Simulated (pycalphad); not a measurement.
Source of the numbers: pycalphad with the COST 507 light-alloy database (1999); pressure 1 atm. These are 1990s assessments: newer ones move some temperatures and phases.

# Al-0.44Zn-6.6Sn (at.%): equilibrium cooling sequence

```tsv
T (K)	phases above	phases below
898.2	liquid	fcc + liquid
499.6	fcc + liquid	bct (Sn) + fcc + liquid
499.0	bct (Sn) + fcc + liquid	bct (Sn) + fcc
```

Changes were sought between steps of 20 K, so a narrower field can be missed.
